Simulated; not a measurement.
## Quick settings and what they miss: Li3Pt (P1, 4 atoms in the cell)

Self-consistent single point.

```
Li3Pt
1.0
    0.00000     3.00740     3.00740
    3.00740     0.00000     3.00740
    3.00740     3.00740     0.00000
Li Pt
3 1
Cartesian
  1.49434   1.40533   1.66087
  4.41962   4.47379   4.39693
  3.15476   3.05502   3.04376
 -0.04651   0.08807  -0.07935
```

Level of theory: r2SCAN, default PAW files made with PBE (plane waves).

Base settings: basis.ecutwfc = 500 eV; kpoints.mp_grid.grid = 8 8 8; hamiltonian.xc = r2scan; hamiltonian.pseudopotentials = {kind: paw} (the program's default PAW files); scf.occupations.method = methfessel_paxton; scf.occupations.width = 0.2 eV.

Tight run (finer mesh or higher cutoff; not a proven limit): basis.ecutwfc: 500 eV → 700 eV; kpoints.mp_grid.grid: 8 8 8 → 11 11 11; scf.convergence.dr2_threshold: default (1e-07 eV) → 1e-09 eV. It gave Fermi level (on the code's own zero) 7.82 eV; pressure 1.68 GPa; largest force (vector length) 1.136 eV/Å.

Quick runs, as changes from the base:
- A: the base itself
- B: basis.ecutwfc: 500 eV → 295 eV; kpoints.mp_grid.grid: 8 8 8 → 4 4 4; hamiltonian.xc: r2scan → lda; scf.occupations.method: methfessel_paxton → gaussian; scf.convergence.dr2_threshold: default (1e-07 eV) → 0.0001 eV [LDA (PW92)]
- C: basis.ecutwfc: 500 eV → 250 eV; kpoints.mp_grid.grid: 8 8 8 → 4 4 4
- D: basis.ecutwfc: 500 eV → 400 eV; kpoints.mp_grid.grid: 8 8 8 → 6 6 6; scf.convergence.dr2_threshold: default (1e-07 eV) → 0.0001 eV
- E: basis.ecutwfc: 500 eV → 400 eV; kpoints.mp_grid.grid: 8 8 8 → 2 2 2; scf.convergence.dr2_threshold: default (1e-07 eV) → 0.001 eV

Energies are extrapolated to zero smearing width, which holds to low order in the width alone.

Dashes: energy of B, another energy zero; count of B, another kind of functional, whose work the count does not hold.

† marks runs with another functional, U, potentials or spin treatment: their distance from the tight run is not a convergence error alone.

The count of work is k-points × plane waves × bands × iterations; it is no time. 

Pressures in the table are the program's without its Pulay estimate, at a fixed set of plane waves; the tight run's value above holds the estimate.

The starting cell comes from a database of computed structures (which also holds hypothetical and non-ambient phases and stackings), without a prior relaxation at this level. Its atoms were displaced at random from the sites of space group no. 225. Spin polarisation is off. In the base run, forces exceed 1 eV/Å.

| run | energy less tight (meV/atom) | pressure less tight (GPa) | largest miss in a force vector (eV/Å) | count of work / tight |
|---|---|---|---|---|
| A | -0.6 | -0.03 | 0.002 | 0.24 |
| B† | – | -9.42 | 0.057 | – |
| C | 435.9 | -37.11 | 0.034 | 0.011 |
| D | -2.4 | -0.13 | 0.016 | 0.048 |
| E | 111.7 | 3.96 | 0.494 | 0.0040 |

Among the runs at the tight run's level, the energy misses run from 0.6 to 435.9 meV/atom.

Left out of this page: 1 run of the series unsound by tests on forces, stress, charge or solver warnings.

Keys are those of the program.
